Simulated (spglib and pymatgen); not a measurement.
LaSiI structure problem

Space group P-3m1 (No. 164); a = b = 4.241 Å, c = 12.109 Å, α = β = 90.00°, γ = 120.00°

```
atom  site  symmetry       x       y       z
----  ----  --------  ------  ------  ------
La      2c       3m.  0.0000  0.0000  0.1696
Si      2d       3m.  0.3333  0.6667  0.0055
I       2d       3m.  0.6667  0.3333  0.3503
```

Question: List the strongest reflections for Ag Kα radiation (λ = 0.560885 Å).

Answer: Simulated powder pattern, Ag Kα, λ = 0.560885 Å (kinematic, ideal powder, no thermal factors, no anomalous dispersion; the 30 strongest lines at most, above 1 %, up to 2θ = 30°):

| 2θ (°) | I/Imax (%) | hkl |
|---|---|---|
| 2.65 | 6.1 | (0001) |
| 5.31 | 15 | (0002) |
| 8.76 | 7.4 | (1 0 -1 0) |
| 9.15 | 65 | (1 0 -1 1) |
| 10.25 | 51 | (1 0 -1 2)+(0 1 -1 2) |
| 10.63 | 8.6 | (0004) |
| 11.85 | 100 | (0 1 -1 3)+(1 0 -1 3) |
| 13.79 | 6.1 | (0 1 -1 4)+(1 0 -1 4) |
| 15.20 | 49 | (1 1 -2 0) |
| 15.95 | 17 | (0 1 -1 5)+(1 0 -1 5) |
| 15.98 | 12 | (0006) |
| 16.11 | 6.6 | (1 1 -2 2) |
| 17.77 | 12 | (0 2 -2 1) |
| 18.25 | 5.9 | (1 0 -1 6)+(0 1 -1 6) |
| 18.36 | 11 | (0 2 -2 2)+(2 0 -2 2) |
| 18.58 | 12 | (1 1 -2 4) |
| 19.32 | 26 | (2 0 -2 3)+(0 2 -2 3) |
| 20.25 | 6.0 | (1 1 -2 5) |
| 20.65 | 5.0 | (1 0 -1 7)+(0 1 -1 7) |
| 22.10 | 6.8 | (2 0 -2 5)+(0 2 -2 5) |
| 22.12 | 28 | (1 1 -2 6) |
| 23.12 | 9.1 | (1 0 -1 8)+(0 1 -1 8) |
| 23.46 | 10 | (2 1 -3 1) |
| 23.92 | 9.8 | (2 1 -3 2)+(1 2 -3 2) |
| 24.67 | 26 | (1 2 -3 3)+(2 1 -3 3) |
| 25.65 | 10 | (0 1 -1 9)+(1 0 -1 9) |
| 26.48 | 9.6 | (3 0 -3 0) |
| 26.93 | 7.4 | (1 2 -3 5)+(2 1 -3 5) |
| 27.78 | 5.2 | (0 2 -2 8)+(2 0 -2 8) |
| 29.95 | 6.2 | (2 0 -2 9)+(0 2 -2 9) |

The structure is the DFT-relaxed one (GGA, GGA+U or r2SCAN) of Materials Project entry mp-1206265. Worked out with spglib and pymatgen to 0.01 Å.
